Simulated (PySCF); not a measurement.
Gas-phase reaction: 6 CH3SiH3 + C3H4 (cyclic) + CH2F2 ⇌ 5 ethylsilane + SiH2F2

Energies from PySCF, thermal terms from the rigid-rotor harmonic-oscillator model, ideal gas at 1 bar. † marks an energy on the PBE0/def2-TZVP geometry and frequencies; other levels use their own. MP2 and CCSD(T) freeze the core. 6-31G* has spherical d functions here. All species are closed-shell singlets. B3LYP is the form with VWN-RPA correlation. MP2 isn't extrapolated to the basis-set limit; its ΔH°(298 K) is -606.2 kJ in def2-SVP and -632.4 kJ in def2-TZVPP. CCSD(T) isn't extrapolated to the basis-set limit; its ΔH°(298 K) is -585.4 kJ in def2-SVP and -610.6 kJ in def2-TZVPP. The harmonic model lacks anharmonicity and excited electronic states, which grow with temperature; levels with a mode under 35 cm⁻¹ are left out. Internal rotation in CH3SiH3, ethylsilane is treated as a harmonic vibration of one conformer, which makes the entropy rough.

| level | ΔE electronic, kJ | ΔH°(298 K), kJ | ΔS°(298 K), J/K | ΔG°(800 K), kJ |
|---|---|---|---|---|
| B3LYP/6-31G* | -619 | -579 | -271 | -362 |
| B3LYP/def2-TZVP† | -604 | -565 | -268 | -350 |
| CCSD(T)/def2-SVP† | -624 | -585 | -268 | -370 |
| HF/def2-TZVP† | -620 | -581 | -268 | -366 |
| MP2/def2-SVP† | -645 | -606 | -268 | -391 |
| PBE0/def2-QZVP† | -633 | -594 | -268 | -379 |
| LDA/def2-TZVP† | -674 | -635 | -268 | -420 |
ΔH° is lowest at LDA/def2-TZVP† and highest at B3LYP/def2-TZVP†. No reference value is set beside these.
